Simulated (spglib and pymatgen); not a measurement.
Simulated powder pattern, Cu Kα1, λ = 1.54056 Å (kinematic, ideal powder, no thermal factors, no anomalous dispersion; the 14 strongest lines at most, above 1 %, up to 2θ = 90°):

| 2θ (°) | I/Imax (%) |
|---|---|
| 19.61 | 72 |
| 30.65 | 100 |
| 31.44 | 25 |
| 32.72 | 71 |
| 35.26 | 65 |
| 39.20 | 20 |
| 39.53 | 17 |
| 40.87 | 21 |
| 43.01 | 17 |
| 46.76 | 14 |
| 48.80 | 13 |
| 54.24 | 15 |
| 61.63 | 20 |
| 64.05 | 24 |

### Question
Pick the candidate that matches the pattern.
A) CaMgCd, Amm2 (No. 38), a = 9.6433 Å, b = 6.1684 Å, c = 10.5242 Å, α = β = γ = 90.00°
B) Ca4GaSi3, Pmm2 (No. 25), a = 4.0098 Å, b = 4.5093 Å, c = 10.8109 Å, α = β = γ = 90.00°
C) Ca20(CdGa3)3, P422 (No. 89), a = b = 8.0423 Å, c = 14.9173 Å, α = β = γ = 90.00°
D) Ca3CdO4, P4/mmm (No. 123), a = b = 3.3876 Å, c = 9.5335 Å, α = β = γ = 90.00°

### Answer
C, Ca20(CdGa3)3, P422 (No. 89), a = b = 8.0423 Å, c = 14.9173 Å, α = β = γ = 90.00°

Other candidates: CaMgCd, DFT-relaxed, Materials Project mp-1227127; Ca3CdO4, DFT-relaxed, Materials Project mp-1227631; Ca4GaSi3, DFT-relaxed, Materials Project mp-1227558.

Coordinates from mp-1227579 of the Materials Project (computed, not measured). Worked out with spglib and pymatgen to 0.01 Å.
